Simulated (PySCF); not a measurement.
Gas-phase reaction: ZnBr2 + Cl2 = ZnCl2 + Br2

Computed with PySCF and rigid-rotor harmonic-oscillator thermochemistry at 1 bar. † marks an energy on the PBE0/def2-TZVP geometry and frequencies; other levels use their own. MP2 and CCSD(T) freeze the core. 6-31G* has spherical d functions here. All species are closed-shell singlets. B3LYP is the form with VWN-RPA correlation. Br, Zn: all electrons, no relativistic terms. MP2 isn't extrapolated to the basis-set limit. CCSD(T) isn't extrapolated to the basis-set limit.

```tsv
level	ΔH°(298 K), kJ
B3LYP/6-31G*	-55
CCSD(T)/def2-SVP†	-35
CCSD(T)/def2-TZVPP†	(withheld)
HF/def2-TZVP†	(withheld)
MP2/def2-SVP†	-35
PBE/def2-SVP	(withheld)
LDA/def2-TZVP†	(withheld)
ωB97M-V/def2-TZVP†	-45
```

Q: Some entries are withheld; supply them.

A: 
- CCSD(T)/def2-TZVPP†, ΔH°(298 K), kJ: -48
- HF/def2-TZVP†, ΔH°(298 K), kJ: -45
- PBE/def2-SVP, ΔH°(298 K), kJ: -49
- LDA/def2-TZVP†, ΔH°(298 K), kJ: -43
